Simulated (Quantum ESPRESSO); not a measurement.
# A self-consistent single point of Mg (P6_3/mmc, 2 atoms in the cell) with Quantum ESPRESSO

Method of the run: LDA (PZ), GBRV 1.5 ultrasoft (LDA) pseudopotentials (plane waves; Quantum ESPRESSO).

Input:

```fortran
&control
 calculation = 'scf'
 outdir = './work'
 pseudo_dir = './'
 tprnfor = .true.
 tstress = .true.
/
&system
 ibrav = 4
 celldm(1) = 6.0478231013
 celldm(3) = 1.623052877959
 nat = 2
 ntyp = 1
 ecutwfc = 40
 ecutrho = 200
 occupations = 'smearing'
 smearing = 'fermi-dirac'
 degauss = 0.0073499
/
&electrons
 conv_thr = 1.0d-9
 mixing_beta = 0.3
/
ATOMIC_SPECIES
Mg    24.3050  mg_lda_v1.4.uspp.F.UPF
ATOMIC_POSITIONS crystal
Mg    0.3333333333    0.6666666667    0.2500000000
Mg    0.6666666667    0.3333333333    0.7500000000
K_POINTS automatic
10 10 6  0 0 0
```

Log, with long lists cut:

```
     G-vector sticks info
     --------------------
     sticks:   dense  smooth     PW     G-vecs:    dense   smooth      PW
     Sum         499     409    121                14775    10587    1809

     bravais-lattice index     =            4
     lattice parameter (alat)  =       6.0478  a.u.
     unit-cell volume          =     310.9285 (a.u.)^3
     number of atoms/cell      =            2
     number of atomic types    =            1
     number of electrons       =        20.00
     number of Kohn-Sham states=           14
     kinetic-energy cutoff     =      40.0000  Ry
     charge density cutoff     =     200.0000  Ry
     scf convergence threshold =      1.0E-09
     mixing beta               =       0.3000
     number of iterations used =            8  plain     mixing
     Exchange-correlation=  SLA  PZ   NOGX NOGC
                           (   1   1   0   0   0   0   0)

     crystal axes: (cart. coord. in units of alat)
               a(1) = (   1.000000   0.000000   0.000000 )
               a(2) = (  -0.500000   0.866025   0.000000 )
               a(3) = (   0.000000   0.000000   1.623053 )

     reciprocal axes: (cart. coord. in units 2 pi/alat)
               b(1) = (  1.000000  0.577350 -0.000000 )
               b(2) = (  0.000000  1.154701  0.000000 )
               b(3) = (  0.000000 -0.000000  0.616123 )

     ./mg_lda_v1.4.uspp.F.UPF
     Pseudo is Ultrasoft, Zval = 10.0
     Using radial grid of  821 points,  7 beta functions with:
     Q(r) pseudized with  8 coefficients,  rinner =    1.200   1.200   1.200
                                                       1.200   1.200

     atomic species   valence    mass     pseudopotential
     Mg               10.00    24.30500     Mg( 1.00)

     24 Sym. Ops., with inversion, found (12 have fractional translation)

   Cartesian axes

     site n.     atom                  positions (alat units)
         1        Mg     tau(   1) = (  -0.0000000   0.5773503   0.4057632  )
         2        Mg     tau(   2) = (   0.5000000   0.2886751   1.2172897  )

     number of k points=    56  Fermi-Dirac smearing, width (Ry)=  0.0073
                       cart. coord. in units 2pi/alat
        k(    1) = (   0.0000000   0.0000000   0.0000000), wk =   0.0033333
        k(    2) = (   0.0000000   0.0000000   0.1026871), wk =   0.0066667
        k(    3) = (   0.0000000   0.0000000   0.2053743), wk =   0.0066667
   [... 53 lines left out ...]

     Dense  grid:    14775 G-vectors     FFT dimensions: (  27,  27,  48)

     Smooth grid:    10587 G-vectors     FFT dimensions: (  25,  25,  40)

     Initial potential from superposition of free atoms

     starting charge      19.3996, renormalised to      20.0000

     Self-consistent Calculation

     iteration #  1     ecut=    40.00 Ry     beta= 0.30
     Davidson diagonalization with overlap
     ethr =  1.00E-02,  avg # of iterations =  6.8

     total energy              =    -250.15927374 Ry
     estimated scf accuracy    <       0.29578725 Ry

     iteration #  2     ecut=    40.00 Ry     beta= 0.30
     Davidson diagonalization with overlap
     ethr =  1.48E-03,  avg # of iterations =  1.1

     total energy              =    -250.10937266 Ry
     estimated scf accuracy    <       0.08604743 Ry

     iteration #  3     ecut=    40.00 Ry     beta= 0.30
     Davidson diagonalization with overlap
     ethr =  4.30E-04,  avg # of iterations =  2.2

     total energy              =    -250.12359342 Ry
     estimated scf accuracy    <       0.00295100 Ry

   [... 4 blocks of this kind left out ...]

     iteration #  8     ecut=    40.00 Ry     beta= 0.30
     Davidson diagonalization with overlap
     ethr =  7.61E-10,  avg # of iterations =  2.0

     total energy              =    -250.12361905 Ry
     estimated scf accuracy    <          8.2E-09 Ry

     iteration #  9     ecut=    40.00 Ry     beta= 0.30
     Davidson diagonalization with overlap
     ethr =  4.08E-11,  avg # of iterations =  2.0

     End of self-consistent calculation

          k = 0.0000 0.0000 0.0000 (  1315 PWs)   bands (ev):

   -70.1343 -70.1312 -37.5847 -37.5567 -37.5567 -37.5520 -37.5517 -37.5517
    -1.7164   3.5554   3.9102  16.0660  16.0993  16.1062

          k = 0.0000 0.0000 0.1027 (  1310 PWs)   bands (ev):

   -70.1341 -70.1314 -37.5826 -37.5563 -37.5563 -37.5543 -37.5520 -37.5520
    -1.5609   2.0902   5.6434  15.4562  16.1900  16.2115

   [... 54 blocks of this kind left out ...]

     the Fermi energy is     5.2652 ev

!    total energy              =    -250.12361906 Ry
     estimated scf accuracy    <          3.1E-10 Ry
     smearing contrib. (-TS)   =      -0.00226938 Ry
     internal energy E=F+TS    =    -250.12134967 Ry

     The total energy is F=E-TS. E is the sum of the following terms:
     one-electron contribution =    -209.93039527 Ry
     hartree contribution      =     100.02348323 Ry
     xc contribution           =     -32.78942269 Ry
     ewald contribution        =    -107.42501495 Ry

     convergence has been achieved in   9 iterations

     Forces acting on atoms (cartesian axes, Ry/au):

     atom    1 type  1   force =     0.00000000    0.00000000    0.00000000
     atom    2 type  1   force =    -0.00000000   -0.00000000    0.00000000

     Total force =     0.000000     Total SCF correction =     0.000000

          total   stress  (Ry/bohr**3)                   (kbar)     P=      -21.25
  -0.00015743  -0.00000000   0.00000000          -23.16       -0.00        0.00
  -0.00000000  -0.00015743   0.00000000           -0.00      -23.16        0.00
   0.00000000   0.00000000  -0.00011847            0.00        0.00      -17.43

   JOB DONE.
```

The run converged in 9 iterations.

The starting cell has typed, rounded lattice constants, without a prior relaxation at this level. Its lattice was rescaled by up to half a per cent.
